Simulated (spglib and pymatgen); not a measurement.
# Cs$_{2}$Mo$_{3}$O$_{10}$ structure problem

Space group C2/c (No. 15); a = 14.558 Å, b = 8.483 Å, c = 9.487 Å, α = γ = 90.00°, β = 97.26°

```tsv
atom	site	symmetry	x	y	z
Cs	8f	1	0.1784	0.4216	0.1608
Mo	4e	2	0.0000	0.7290	0.2500
Mo	8f	1	0.1049	0.0679	0.5244
O	8f	1	0.4526	0.1030	0.1200
O	8f	1	0.3840	0.2904	0.3162
O	8f	1	0.0239	0.0703	0.9043
O	8f	1	0.1402	0.1885	0.3972
O	8f	1	0.1933	0.0617	0.0784
```

Primitive lattice vectors (Å):
```
 7.2789  -4.2416   0.0000
 7.2789   4.2416   0.0000
-1.1991   0.0000   9.4105
```

Task: Compute the reciprocal basis b1, b2, b3 (a_i·b_j = 2π δ_ij).

Result: rows in 1/Å:
```
 0.4316  -0.7407   0.0550
 0.4316   0.7407   0.0550
 0.0000   0.0000   0.6677
```

Zone volume 0.4269 Å⁻³.

Task: Reduce the Γ-centred 5×5×4 Monkhorst–Pack mesh by symmetry and time reversal: how many points are left?

Result: 33 of 100.

Structure: Materials Project mp-1193056, relaxed with DFT. (spglib and pymatgen; tolerance 0.01 Å.)
